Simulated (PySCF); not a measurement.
Gas-phase reaction: 2 AuCl = 2 Au + Cl2

Method: PySCF energies plus ideal-gas RRHO corrections (1 bar). † marks an energy on the PBE0/def2-TZVP geometry and frequencies; other levels use their own. CCSD(T) freezes the core. Open shells (unrestricted): Au (multiplicity 2); the rest are closed-shell singlets. B3LYP is the form with VWN-RPA correlation. Au: scalar-relativistic def2 core potential, no spin-orbit coupling. CCSD(T) isn't extrapolated to the basis-set limit. Warning, large T1 diagnostic: AuCl (CCSD(T)/def2-SVP†, CCSD(T)/def2-TZVPP†).

```tsv
level	ΔH°(298 K), kJ
B3LYP/def2-TZVP†	…
CCSD(T)/def2-SVP†	294
CCSD(T)/def2-TZVPP†	…
HF/def2-TZVP†	233
M06-2X/def2-TZVP†	263
PBE/def2-SVP	…
ωB97X-V/def2-TZVP†	316
```

What belongs in the gaps?


- B3LYP/def2-TZVP†, ΔH°(298 K), kJ: 282
- CCSD(T)/def2-TZVPP†, ΔH°(298 K), kJ: 313
- PBE/def2-SVP, ΔH°(298 K), kJ: 318
